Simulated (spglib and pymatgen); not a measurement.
Space group P2₁/c (No. 14); a = 9.143 Å, b = 8.792 Å, c = 8.612 Å, α = γ = 90.00°, β = 111.40°

| atom | site | symmetry | x | y | z |
|---|---|---|---|---|---|
| P | 4e | 1 | 0.0400 | 0.4503 | 0.2316 |
| Pb | 4e | 1 | 0.1539 | 0.7980 | 0.0457 |
| Pb | 4e | 1 | 0.2691 | 0.1751 | 0.4743 |
| I | 4e | 1 | 0.5010 | 0.0629 | 0.2473 |
| O | 4e | 1 | 0.1407 | 0.9360 | 0.3588 |
| O | 4e | 1 | 0.0898 | 0.6154 | 0.2267 |
| O | 4e | 1 | 0.1155 | 0.3350 | 0.1482 |
| O | 4e | 1 | 0.0836 | 0.4037 | 0.4164 |

### Question
How many optical modes are there at Γ, of which symmetry, and which show in IR and Raman spectra?

### Answer
Point group 2/m, 32 atoms in the primitive cell, 96 modes. Γ = 24Ag + 24Bg + 24Au + 24Bu. Acoustic: Au + 2Bu. IR active: 23Au + 22Bu. Raman active: 24Ag + 24Bg. Silent: none. (Labels as in phonopy's character tables, standard setting.)

### Question
Can this crystal be polar, piezoelectric or chiral, and how many independent tensor components has it?

### Answer
- Point group = 2/m
- Centre of inversion = yes
- Chiral (Sohncke) group = no
- Spontaneous polarisation = forbidden
- Dielectric tensor = 4 independent; non-zero ε11, ε22, ε33, ε13
- Piezoelectric tensor = all zero
- Elastic tensor = 13 independent; non-zero C11, C12, C13, C15, C22, C23, C25, C33, C35, C44, C46, C55, C66

(Cartesian frame: b along y, a along x; Voigt indices.)

Structure: Materials Project mp-1200124, relaxed with DFT. Analysis: spglib and pymatgen, 0.01 Å.
